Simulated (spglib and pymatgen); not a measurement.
## Pr₃CoGe₂ in Pnma

```cif
data_Co4Ge8Pr12
_chemical_formula_sum 'Pr12 Co4 Ge8'
_space_group_name_H-M_alt 'Pnma'
_space_group_IT_number 62
_space_group_name_Hall '-P 2ac 2n'
_cell_length_a 12.01072
_cell_length_b 4.27349
_cell_length_c 11.69460
_cell_angle_alpha 90.000
_cell_angle_beta 90.000
_cell_angle_gamma 90.000
loop_
_atom_site_label
_atom_site_type_symbol
_atom_site_symmetry_multiplicity
_atom_site_Wyckoff_symbol
_atom_site_fract_x
_atom_site_fract_y
_atom_site_fract_z
_atom_site_occupancy
Pr1 Pr 4 c 0.37941 0.25000 0.44400 1
Pr2 Pr 4 c 0.05471 0.25000 0.36963 1
Pr3 Pr 4 c 0.21856 0.25000 0.70038 1
Co1 Co 4 c 0.13463 0.25000 0.13260 1
Ge1 Ge 4 c 0.02613 0.75000 0.18163 1
Ge2 Ge 4 c 0.30644 0.25000 0.00576 1
```

**Question.** Do the factor-group analysis of the Γ-point phonons.

**Answer.** Point group mmm, 24 atoms in the primitive cell, 72 modes. Γ = 12Ag + 6B1g + 12B2g + 6B3g + 6Au + 12B1u + 6B2u + 12B3u. Acoustic: B1u + B2u + B3u. IR active: 11B1u + 5B2u + 11B3u. Raman active: 12Ag + 6B1g + 12B2g + 6B3g. Silent: 6Au. (Labels as in phonopy's character tables, standard setting.)

Structure: Materials Project mp-1191367, relaxed with DFT. (spglib and pymatgen; tolerance 0.01 Å.)
